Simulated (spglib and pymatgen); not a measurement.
Film: Mg2Ni3P, R-3m, hexagonal axes (No. 166), a = b = 4.9290 Å, c = 10.7649 Å, α = β = 90.00°, γ = 120.00°.

Substrate: GaN, P6₃mc (No. 186), a = b = 3.1889 Å, c = 5.1924 Å, α = β = 90.00°, γ = 120.00°; face (001).

Task: How well do low-index faces of Mg2Ni3P match GaN (001)? Give a small common cell within about 3 % in length and 1 % in angle.

Result: One answer among several that fit: lattice matching after Zur and McGill, cells up to 250 Å², about 3 % in length and 1 % in angle, strain as put on the film; geometry alone, chemistry at the interface ignored.

| film face | film meshes | substrate meshes | area (Å²) | side 1 (Å) | side 2 (Å) | angle (°) | strain 1 (%) | strain 2 (%) |
|---|---|---|---|---|---|---|---|---|
| (001) | 3 | 7 | 61.6 | 8.44 | 8.44 | 60.0 | -1.2 | -1.2 |
| (100) | 2 | 12 | 105.7 | 9.57 | 11.05 | 90.0 | -3.0 | +2.6 |
| (110) | 8 | 27 | 237.8 | 14.61 | 16.57 | 79.1 | -0.1 | -3.0 |
| (012) | 6 | 15 | 132.1 | 9.57 | 14.61 | 70.9 | -3.0 | +0.1 |

GaN: Structure: Materials Project mp-804, relaxed with DFT.

Structure: Materials Project mp-8969, relaxed with DFT. By spglib and pymatgen, symprec 0.01 Å.
